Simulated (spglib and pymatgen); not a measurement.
Film: TbNi2B2C, I4/mmm (No. 139), a = b = 3.5665 Å, c = 10.2979 Å, α = β = γ = 90.00°.

Substrate: Ge, Fd-3m, origin choice 1 (No. 227), a = b = c = 5.6749 Å, α = β = γ = 90.00°; face (001).

Question: How well do low-index faces of TbNi2B2C match Ge (001)? Give a small common cell within about 3 % in length and 1 % in angle.

Answer: One answer among several that fit: lattice matching after Zur and McGill, cells up to 250 Å², about 3 % in length and 1 % in angle, strain as put on the film; geometry alone, chemistry at the interface ignored.

```
film face  film meshes  substrate meshes  area (Å²)  side 1 (Å)  side 2 (Å)  angle (°)  strain 1 (%)  strain 2 (%)
---------  -----------  ----------------  ---------  ----------  ----------  ---------  ------------  ------------
(001)                5                 4       64.4        8.03        8.03       90.0          +0.6          +0.6
(100)             none                 –          –           –           –          –             –             –
(110)             none                 –          –           –           –          –             –             –
(101)                5                 6       96.6        5.67       17.02       90.0          -1.0          +0.4
```

Ge: Coordinates from mp-32 of the Materials Project (computed, not measured).

Structure: Materials Project mp-6092, relaxed with DFT. Analysis: spglib and pymatgen, 0.01 Å.
